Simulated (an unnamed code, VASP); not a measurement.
## NaCaOF in two plane-wave programs

Aim: how closely do two programs agree when they are given the same cell, functional and k mesh? The cell is taken from a series of runs on this material, whose earlier steps may have relaxed, scaled, displaced or heated it; both programs get it as it stands.

Calculated with the unnamed code; plane waves, with VASP 6.6.1 beside it; PBEsol.

## (1) Set-up

The cell holds 64 atoms: 16 Ca, 16 O, 16 Na and 16 F. Cell: a = 6.684 Å, b = 6.684 Å, c = 18.805 Å, α = 90.0°, β = 90.0°, γ = 90.0°. It derives from CaO and NaF. As first built, before any earlier steps moved the atoms or strained the cell (in the runner's words): kind superlattice; a CaO; b NaF; planes_each 4; in_plane_lattice_ang 4.7265. The structure's axis is c.

Structure file:

```xyz
64
Lattice="6.6843 0.0000 0.0000 0.0000 6.6843 0.0000 0.0000 0.0000 18.8055" Properties=species:S:1:pos:R:3 pbc="T T T"
Ca    0.0000    0.0000    0.0872
Ca    0.0000    3.3421    0.0872
Ca    3.3421    0.0000    0.0872
Ca    3.3421    3.3421    0.0872
Ca    1.6711    1.6711    2.4644
Ca    1.6711    5.0132    2.4644
Ca    5.0132    1.6711    2.4644
Ca    5.0132    5.0132    2.4644
Ca    0.0000    0.0000    4.8603
Ca    0.0000    3.3421    4.8603
Ca    3.3421    0.0000    4.8603
Ca    3.3421    3.3421    4.8603
Ca    1.6711    1.6711    7.2385
Ca    1.6711    5.0132    7.2385
Ca    5.0132    1.6711    7.2385
Ca    5.0132    5.0132    7.2385
O     1.6711    1.6711    0.0955
O     1.6711    5.0132    0.0955
O     5.0132    1.6711    0.0955
O     5.0132    5.0132    0.0955
O     0.0000    0.0000    2.4588
O     0.0000    3.3421    2.4588
O     3.3421    0.0000    2.4588
O     3.3421    3.3421    2.4588
O     1.6711    1.6711    4.8659
O     1.6711    5.0132    4.8659
O     5.0132    1.6711    4.8659
O     5.0132    5.0132    4.8659
O     0.0000    0.0000    7.2302
O     0.0000    3.3421    7.2302
O     3.3421    0.0000    7.2302
O     3.3421    3.3421    7.2302
Na    0.0000    0.0000    9.6103
Na    0.0000    3.3421    9.6103
Na    3.3421    0.0000    9.6103
Na    3.3421    3.3421    9.6103
Na    1.6711    1.6711   11.9230
Na    1.6711    5.0132   11.9230
Na    5.0132    1.6711   11.9230
Na    5.0132    5.0132   11.9230
Na    0.0000    0.0000   14.2124
Na    0.0000    3.3421   14.2124
Na    3.3421    0.0000   14.2124
Na    3.3421    3.3421   14.2124
Na    1.6711    1.6711   16.5244
Na    1.6711    5.0132   16.5244
Na    5.0132    1.6711   16.5244
Na    5.0132    5.0132   16.5244
F     1.6711    1.6711    9.6285
F     1.6711    5.0132    9.6285
F     5.0132    1.6711    9.6285
F     5.0132    5.0132    9.6285
F     0.0000    0.0000   11.9186
F     0.0000    3.3421   11.9186
F     3.3421    0.0000   11.9186
F     3.3421    3.3421   11.9186
F     1.6711    1.6711   14.2172
F     1.6711    5.0132   14.2172
F     5.0132    1.6711   14.2172
F     5.0132    5.0132   14.2172
F     0.0000    0.0000   16.5059
F     0.0000    3.3421   16.5059
F     3.3421    0.0000   16.5059
F     3.3421    3.3421   16.5059
```

## (2) VASP: single point, PBEsol

A single point takes one fixed geometry, so differences don't come from the geometry; what else differs is listed under the comparison.

Lines of VASP's logs that name or quote its potential files are left out.

INCAR reads:

```
SYSTEM = NaCaOF
PREC = Accurate
ENCUT = 520
EDIFF = 1E-06
NELM = 120
ISMEAR = -1
SIGMA = 0.02
LREAL = Auto
ALGO = Normal
GGA = PS
NBANDS = 288
LORBIT = 11
LWAVE = .FALSE.
LCHARG = .FALSE.
ISIF = 2
LASPH = .TRUE.
GGA_COMPAT = .FALSE.
EFERMI = MIDGAP
KPAR = 8
```

POSCAR reads:

```
NaCaOF
1.0
    6.6842804026      0.0000000000      0.0000000000
    0.0000000000      6.6842804026      0.0000000000
    0.0000000000      0.0000000000     18.8054801486
Ca O Na F
16 16 16 16
Direct
    0.0000000000      0.0000000000      0.0046369529
    0.0000000000      0.5000000000      0.0046369529
    0.5000000000      0.0000000000      0.0046369529
    0.5000000000      0.5000000000      0.0046369529
    0.2500000000      0.2500000000      0.1310467528
    0.2500000000      0.7500000000      0.1310467528
    0.7500000000      0.2500000000      0.1310467528
    0.7500000000      0.7500000000      0.1310467528
    0.0000000000      0.0000000000      0.2584517044
    0.0000000000      0.5000000000      0.2584517044
    0.5000000000      0.0000000000      0.2584517044
    0.5000000000      0.5000000000      0.2584517044
    0.2500000000      0.2500000000      0.3849152168
    0.2500000000      0.7500000000      0.3849152168
    0.7500000000      0.2500000000      0.3849152168
    0.7500000000      0.7500000000      0.3849152168
    0.2500000000      0.2500000000      0.0050765679
    0.2500000000      0.7500000000      0.0050765679
    0.7500000000      0.2500000000      0.0050765679
    0.7500000000      0.7500000000      0.0050765679
    0.0000000000      0.0000000000      0.1307488682
    0.0000000000      0.5000000000      0.1307488682
    0.5000000000      0.0000000000      0.1307488682
    0.5000000000      0.5000000000      0.1307488682
    0.2500000000      0.2500000000      0.2587492665
    0.2500000000      0.7500000000      0.2587492665
    0.7500000000      0.2500000000      0.2587492665
    0.7500000000      0.7500000000      0.2587492665
    0.0000000000      0.0000000000      0.3844724090
    0.0000000000      0.5000000000      0.3844724090
    0.5000000000      0.0000000000      0.3844724090
    0.5000000000      0.5000000000      0.3844724090
    0.0000000000      0.0000000000      0.5110390552
    0.0000000000      0.5000000000      0.5110390552
    0.5000000000      0.0000000000      0.5110390552
    0.5000000000      0.5000000000      0.5110390552
    0.2500000000      0.2500000000      0.6340173458
    0.2500000000      0.7500000000      0.6340173458
    0.7500000000      0.2500000000      0.6340173458
    0.7500000000      0.7500000000      0.6340173458
    0.0000000000      0.0000000000      0.7557576466
    0.0000000000      0.5000000000      0.7557576466
    0.5000000000      0.0000000000      0.7557576466
    0.5000000000      0.5000000000      0.7557576466
    0.2500000000      0.2500000000      0.8786992505
    0.2500000000      0.7500000000      0.8786992505
    0.7500000000      0.2500000000      0.8786992505
    0.7500000000      0.7500000000      0.8786992505
    0.2500000000      0.2500000000      0.5120026871
    0.2500000000      0.7500000000      0.5120026871
    0.7500000000      0.2500000000      0.5120026871
    0.7500000000      0.7500000000      0.5120026871
    0.0000000000      0.0000000000      0.6337815988
    0.0000000000      0.5000000000      0.6337815988
    0.5000000000      0.0000000000      0.6337815988
    0.5000000000      0.5000000000      0.6337815988
    0.2500000000      0.2500000000      0.7560118860
    0.2500000000      0.7500000000      0.7560118860
    0.7500000000      0.2500000000      0.7560118860
    0.7500000000      0.7500000000      0.7560118860
    0.0000000000      0.0000000000      0.8777196299
    0.0000000000      0.5000000000      0.8777196299
    0.5000000000      0.0000000000      0.8777196299
    0.5000000000      0.5000000000      0.8777196299
```

KPOINTS reads:

```
Automatic mesh
0
Gamma
4 4 2
0 0 0
```

Potentials, in the order of the species: Ca_sv, O, Na_pv and F (PBE family, release 64).

Run with:

```sh
> mpirun -np 8 vasp_std
```

Numbers of over 12 decimals in the logs are rounded to 6 here.

Output:

```text
[banner, memory and clock lines left out]
running    8 mpi-ranks, on    1 nodes
[...]
|                                                                             |
|           W    W    AA    RRRRR   N    N  II  N    N   GGGG   !!!           |
|           W    W   A  A   R    R  NN   N  II  NN   N  G    G  !!!           |
|           W    W  A    A  R    R  N N  N  II  N N  N  G       !!!           |
|           W WW W  AAAAAA  RRRRR   N  N N  II  N  N N  G  GGG   !            |
|           WW  WW  A    A  R   R   N   NN  II  N   NN  G    G                |
|           W    W  A    A  R    R  N    N  II  N    N   GGGG   !!!           |
|                                                                             |
|     For optimal performance we recommend to set                             |
|       NCORE = 2 up to number-of-cores-per-socket                            |
|     NCORE specifies how many cores store one orbital (NPAR=cpu/NCORE).      |
|     This setting can greatly improve the performance of VASP for DFT.       |
[...]
|                                                                             |
|     You enforced a specific xc type in the INCAR file but a different       |
|     [... a line on the potential file left out ...]
|     I HOPE YOU KNOW WHAT YOU ARE DOING!                                     |
|                                                                             |

 LDA part: xc-table for (Slater+PW92), standard interpolation
 POSCAR, INCAR and KPOINTS ok, starting setup
[...]
entering main loop
       N       E                     dE             d eps       ncg     rms          rms(c)
DAV:   1     0.732484398961E+04    0.73248E+04   -0.23234E+05  6912   0.193E+03
DAV:   2     0.998506033990E+03   -0.63263E+04   -0.60699E+04  6952   0.581E+02
DAV:   3    -0.265560225941E+03   -0.12641E+04   -0.12118E+04  7848   0.241E+02
DAV:   4    -0.385433454291E+03   -0.11987E+03   -0.11893E+03  9312   0.762E+01
[...]
DAV:  19    -0.354007069190E+03    0.60153E-05   -0.18097E-05  8192   0.331E-02    0.246E-03
DAV:  20    -0.354007070211E+03   -0.10208E-05   -0.11800E-05  7656   0.909E-03    0.199E-03
DAV:  21    -0.354007070309E+03   -0.98284E-07   -0.19055E-06  5296   0.448E-03
   1 F= -.35400707E+03 E0= -.35400707E+03  d E =0.000000E+00
```

Parts of OUTCAR (step 2):

```text
  Total        0.7936940      0.7936940      1.4840519      0.0000000      0.0000000     -0.0000000
  in kB        1.5134565      1.5134565      2.8298664      0.0000000      0.0000000     -0.0000000
  external PRESSURE =       1.9522598 kB  Pullay stress =       0.0000000 kB

 POSITION                                       TOTAL-FORCE (eV/Angst)
 -----------------------------------------------------------------------------------
      0.00000      0.00000      0.08720         0.000000      0.000000     -0.006641
      0.00000      3.34214      0.08720        -0.000000      0.000000     -0.006641
      3.34214      0.00000      0.08720         0.000000     -0.000000     -0.006641
      3.34214      3.34214      0.08720         0.000000     -0.000000     -0.006641
      1.67107      1.67107      2.46440         0.000000     -0.000000      0.006530
      1.67107      5.01321      2.46440        -0.000000      0.000000      0.006530
      5.01321      1.67107      2.46440        -0.000000     -0.000000      0.006530
      5.01321      5.01321      2.46440         0.000000     -0.000000      0.006530
      0.00000      0.00000      4.86031         0.000000     -0.000000     -0.004690
      0.00000      3.34214      4.86031         0.000000      0.000000     -0.004690
      3.34214      0.00000      4.86031         0.000000      0.000000     -0.004690
      3.34214      3.34214      4.86031         0.000000      0.000000     -0.004690
      1.67107      1.67107      7.23852        -0.000000     -0.000000      0.009552
      1.67107      5.01321      7.23852        -0.000000     -0.000000      0.009552
[...]
-----------------------------------------------------------------------------------
    total drift:                                0.000000     -0.000000      0.035943

  FREE ENERGIE OF THE ION-ELECTRON SYSTEM (eV)
  ---------------------------------------------------
  free  energy   TOTEN  =      -354.0070703093 eV

  energy  without entropy=     -354.0070703093  energy(sigma->0) =     -354.00707031

[... 2 further parts left out ...]
```

The run ends at a pressure of 0.20 GPa, with forces up to 0.025 eV/Å.

(Part 1 of 2 ends here.)

[Lines on the potential files, build, host, timing and source positions are cut from VASP's logs without a mark.]

[Logs are printed without paths, hosts, clocks, repeated set-up lines and the standing remarks that a program may print on its own settings, such as how far it seeks lower states.]

[Hosts, paths, dates, database ids (printed as entryN), source tags and the programs' standing remarks are cut or masked in the printed files.]

[VASP runs that did not converge can be left out without a line of their own.]
